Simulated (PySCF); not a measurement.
Gas-phase reaction: SnHF₃ + 2 H → SnH₃F + 2 F

Method: PySCF energies (xtb for GFN2) plus ideal-gas RRHO corrections (1 bar). † marks an energy on the PBE0/def2-TZVP geometry and frequencies; other levels use their own. CCSD(T) freezes the core. Open shells (unrestricted): H (multiplicity 2), F (multiplicity 2, electronic degeneracy 6); the rest are closed-shell singlets. GFN2 has no spin-polarisation term. Spin-orbit splitting is ignored; it lowers the true energy and changes the entropy of F. B3LYP is the form with VWN-RPA correlation. Sn: scalar-relativistic def2 core potential, no spin-orbit coupling. SnHF₃, SnH₃F: computed as isolated molecules; such fragments, hydroxides, amides, oligomers or adducts are transient or little studied in the gas. CCSD(T) isn't extrapolated to the basis-set limit; its ΔH°(298 K) is 292.8 kJ in def2-SVP and 324.9 kJ in def2-TZVPP. The harmonic model lacks anharmonicity and excited electronic states, which grow with temperature; levels with a mode under 35 cm⁻¹ are left out.

ΔH° and ΔS° at 298 K: B3LYP/def2-TZVP† 329 kJ, 44 J/K; BLYP/def2-TZVP† 364 kJ, 44 J/K; CCSD(T)/def2-TZVPP† 325 kJ, 44 J/K; GFN2-xTB 147 kJ, 25 J/K.

### Question
With the heat capacities included, give log10 K (1 bar) at 600, 800, 1200, 2000, 2500 K from B3LYP/def2-TZVP†, BLYP/def2-TZVP†, CCSD(T)/def2-TZVPP†, GFN2-xTB.

### Answer
```
T (K)  B3LYP/def2-TZVP†  BLYP/def2-TZVP†  CCSD(T)/def2-TZVPP†  GFN2-xTB
-----  ----------------  ---------------  -------------------  --------
600               -26.5            -29.6                -26.2     -11.7
800               -19.5            -21.8                -19.3      -8.7
1200              -12.6            -14.1                -12.4      -5.7
2000               -7.1             -8.0                 -7.0      -3.4
2500               -5.4             -6.2                 -5.3      -2.7
```
